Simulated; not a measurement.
Potential energy surface of Mg₃ (cation, charge +1), lowest doublet found (which spin is the ground state isn't settled by this scan): linear chain of 3 equally spaced Mg atoms, symmetric stretch. Scanned: Mg-Mg spacing.

UKS-PBE/cc-pVTZ = unrestricted PBE/cc-pVTZ; UKS-B3LYP/cc-pVTZ = unrestricted B3LYP/cc-pVTZ; FCI/cc-pVTZ = unnamed code with full CI/cc-pVTZ, frozen core.

Energies relative to the lowest point of each profile, in kcal/mol; the last columns give the error against full CI:

| r / Å | UKS-PBE/cc-pVTZ | UKS-B3LYP/cc-pVTZ | FCI/cc-pVTZ | UKS-PBE/cc-pVTZ − FCI/cc-pVTZ | UKS-B3LYP/cc-pVTZ − FCI/cc-pVTZ |
|---|---|---|---|---|---|
| 2.42 | 32.1 | 32.5 | 35.4 | -3.3 | -2.8 |
| 2.67 | 9.3 | 9.7 | 10.6 | -1.3 | -0.9 |
| 2.88 | 1.7 | 1.9 | 2.0 | -0.4 | -0.1 |
| 3.10 | 0.0 | 0.0 | 0.0 | 0.0 | 0.0 |
| 3.32 | 1.7 | 1.4 | 1.9 | -0.1 | -0.5 |
| 3.56 | 5.4 | 4.5 | 6.1 | -0.8 | -1.6 |
| 3.88 | 10.8 | 9.3 | 13.0 | -2.2 | -3.7 |
| 4.25 | 16.3 | 14.1 | 20.8 | -4.5 | -6.7 |
| 4.65 | 20.4 | 17.8 | 27.9 | -7.5 | -10.2 |
| 5.27 | 23.5 | 20.7 | 36.0 | -12.4 | -15.2 |
| 5.89 | 24.3 | 21.6 | 40.8 | -16.5 | -19.2 |
| 6.82 | 23.8 | 21.4 | 44.4 | -20.6 | -23.0 |
| 7.75 | 22.8 | 20.6 | 45.9 | -23.1 | -25.3 |
| 8.99 | 21.4 | 19.6 | 46.6 | -25.2 | -27.1 |
| 10.54 | 20.0 | 18.5 | 46.9 | -26.9 | -28.5 |

UKS-PBE/cc-pVTZ is furthest from FCI/cc-pVTZ at 10.54 (-26.9 kcal/mol, below); its mean absolute error over the points is 9.7 kcal/mol.

UKS-B3LYP/cc-pVTZ is furthest from FCI/cc-pVTZ at 10.54 (-28.5 kcal/mol, below); its mean absolute error over the points is 11.0 kcal/mol.

The scan ran from 2.17 to 10.54; beyond the range shown the relaxed coordinates jump or full CI changes its symmetry label.
